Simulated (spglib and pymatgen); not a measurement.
Total pair distribution g(r) of the ideal crystal, all pairs weighted alike, broadened by a Gaussian of σ = 0.08 Å:

```csv
r (Å),g(r)
1.5,0.00
1.6,0.13
1.7,1.19
1.8,2.36
1.9,0.99
2.0,0.09
2.1,0.00
2.2,0.02
2.3,0.41
2.4,2.04
2.5,2.13
2.6,0.47
2.7,0.02
2.8,0.03
2.9,0.67
3.0,2.86
3.1,2.57
3.2,0.63
3.3,0.62
3.4,0.61
3.5,0.93
3.6,1.83
3.7,1.31
3.8,1.15
3.9,0.74
4.0,0.98
4.1,1.00
4.2,1.18
4.3,1.65
4.4,1.44
4.5,0.33
4.6,0.02
4.7,0.04
4.8,0.47
4.9,1.30
5.0,1.18
5.1,1.25
5.2,1.54
5.3,1.44
5.4,0.77
5.5,0.54
5.6,1.32
5.7,1.05
5.8,0.61
5.9,1.64
6.0,1.66
```

Question: To which candidate does the pair distribution belong?
A) Tm(CoGe)2, I4/mmm (No. 139), a = b = 3.8950 Å, c = 9.9862 Å, α = β = γ = 90.00°
B) Tm3PbC, Pm-3m (No. 221), a = b = c = 4.8048 Å, α = β = γ = 90.00°
C) TmCoC, P4₂/mmc (No. 131), a = b = 3.6022 Å, c = 6.6906 Å, α = β = γ = 90.00°
D) Tm2GaCo2, Immm (No. 71), a = 4.0691 Å, b = 5.2836 Å, c = 8.1163 Å, α = β = γ = 90.00°

Answer: C, TmCoC, P4₂/mmc (No. 131), a = b = 3.6022 Å, c = 6.6906 Å, α = β = γ = 90.00°

Other candidates: Tm2GaCo2, DFT-relaxed, Materials Project mp-1206838; Tm(CoGe)2, DFT-relaxed, Materials Project mp-5983; Tm3PbC, DFT-relaxed, Materials Project mp-22542.

Structure: Materials Project mp-19754, relaxed with DFT. By spglib and pymatgen, symprec 0.01 Å.
